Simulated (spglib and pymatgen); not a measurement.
La3LuBeS7 structure problem

Here is the system:

```
CELL_PARAMETERS angstrom
     10.30096     0.00000     0.00000
     -5.15048     8.92089     0.00000
      0.00000     0.00000     6.18862
ATOMIC_POSITIONS crystal
  La 0.13685 0.39608 0.74947
  La 0.74077 0.13685 0.24947
  La 0.60392 0.74077 0.74947
  La 0.86315 0.60392 0.24947
  La 0.25923 0.86315 0.74947
  La 0.39608 0.25923 0.24947
  Lu 0.00000 0.00000 0.51847
  Lu 0.00000 0.00000 0.01847
  Be 0.33333 0.66667 0.16066
  Be 0.66667 0.33333 0.66066
  S  0.08065 0.23661 0.26993
  S  0.84404 0.08065 0.76993
  S  0.76339 0.84404 0.26993
  S  0.91935 0.76339 0.76993
  S  0.15596 0.91935 0.26993
  S  0.23661 0.15596 0.76993
  S  0.40347 0.51953 0.02855
  S  0.88394 0.40347 0.52855
  S  0.48047 0.88394 0.02855
  S  0.59653 0.48047 0.52855
  S  0.11606 0.59653 0.02855
  S  0.51953 0.11606 0.52855
  S  0.33333 0.66667 0.50905
  S  0.66667 0.33333 0.00905
```

### Question
Find the space group, the conventional cell and the occupied Wyckoff positions.

### Answer
Hexagonal, point group 6, Pearson symbol hP24; the primitive cell holds 24 atoms. Sites, in one of the equivalent choices of origin:

Space group P6₃ (No. 173); a = b = 10.3010 Å, c = 6.1886 Å, α = β = 90.00°, γ = 120.00°

| atom | site | symmetry | x | y | z |
|---|---|---|---|---|---|
| La | 6c | 1 | 0.3961 | 0.2592 | 0.2495 |
| Lu | 2a | 3.. | 0.0000 | 0.0000 | 0.0185 |
| Be | 2b | 3.. | 0.3333 | 0.6667 | 0.1607 |
| S | 6c | 1 | 0.0806 | 0.2366 | 0.2699 |
| S | 6c | 1 | 0.1161 | 0.5965 | 0.0285 |
| S | 2b | 3.. | 0.6667 | 0.3333 | 0.0091 |

Coordinates from mp-1190796 of the Materials Project (computed, not measured). Analysis: spglib and pymatgen, 0.01 Å.
